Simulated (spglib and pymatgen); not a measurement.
# Nb$_{2}$Hg$_{2}$O$_{7}$: a form to analyse

```cif
data_Hg16Nb16O56
_chemical_formula_sum 'Nb16 Hg16 O56'
_space_group_name_H-M_alt 'Fd-3m :1'
_space_group_IT_number 227
_space_group_name_Hall 'F 4d 2 3 -1d'
_cell_length_a 10.56158
_cell_length_b 10.56158
_cell_length_c 10.56158
_cell_angle_alpha 90.000
_cell_angle_beta 90.000
_cell_angle_gamma 90.000
loop_
_atom_site_label
_atom_site_type_symbol
_atom_site_symmetry_multiplicity
_atom_site_Wyckoff_symbol
_atom_site_fract_x
_atom_site_fract_y
_atom_site_fract_z
_atom_site_occupancy
Nb1 Nb 16 c 0.12500 0.12500 0.12500 1
Hg1 Hg 16 d 0.62500 0.62500 0.62500 1
O1 O 8 b 0.50000 0.50000 0.50000 1
O2 O 48 f 0.00000 0.00000 0.19100 1
```

Problem. Which lines does a powder of this crystal give with Cu Kα radiation (λ = 1.54184 Å)?

Solution. Simulated powder pattern, Cu Kα, λ = 1.54184 Å (kinematic, ideal powder, no thermal factors, no anomalous dispersion; the 30 strongest lines at most, above 1 %, up to 2θ = 90°):

| 2θ (°) | d (Å) | I/Imax (%) | hkl |
|---|---|---|---|
| 14.53 | 6.098 | 10 | (111) |
| 28.02 | 3.184 | 7.2 | (311) |
| 29.29 | 3.049 | 100 | (222) |
| 33.95 | 2.640 | 37 | (400) |
| 37.10 | 2.423 | 10 | (331) |
| 44.58 | 2.033 | 5.0 | (511)+(333) |
| 48.78 | 1.867 | 43 | (440) |
| 51.17 | 1.785 | 4.4 | (531) |
| 57.92 | 1.592 | 44 | (622) |
| 60.76 | 1.524 | 12 | (444) |
| 62.84 | 1.479 | 1.9 | (711)+(551) |
| 68.20 | 1.375 | 2.2 | (553)+(731) |
| 71.46 | 1.320 | 6.7 | (800) |
| 73.38 | 1.290 | 1.6 | (733) |
| 78.42 | 1.220 | 1.9 | (751)+(555) |
| 79.04 | 1.211 | 18 | (662) |
| 81.52 | 1.181 | 16 | (840) |
| 83.36 | 1.159 | 2.1 | (753)+(911) |

Structure: Materials Project mp-13803, relaxed with DFT. (spglib and pymatgen; tolerance 0.01 Å.)
